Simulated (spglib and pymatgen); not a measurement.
## MnSe in Fm-3m

Space group Fm-3m (No. 225); a = b = c = 5.469 Å, α = β = γ = 90.00°

| atom | site | symmetry | x | y | z |
|---|---|---|---|---|---|
| Mn | 4a | m-3m | 0.0000 | 0.0000 | 0.0000 |
| Se | 4b | m-3m | 0.5000 | 0.5000 | 0.5000 |

Do the factor-group analysis of the Γ-point phonons.

Point group m-3m, 2 atoms in the primitive cell, 6 modes. Γ = 2T1u. Acoustic: T1u. IR active: T1u. Raman active: none. Silent: none. (Labels as in phonopy's character tables, standard setting.)

The structure is the DFT-relaxed one (GGA, GGA+U or r2SCAN) of Materials Project entry mp-972. (spglib and pymatgen; tolerance 0.01 Å.)
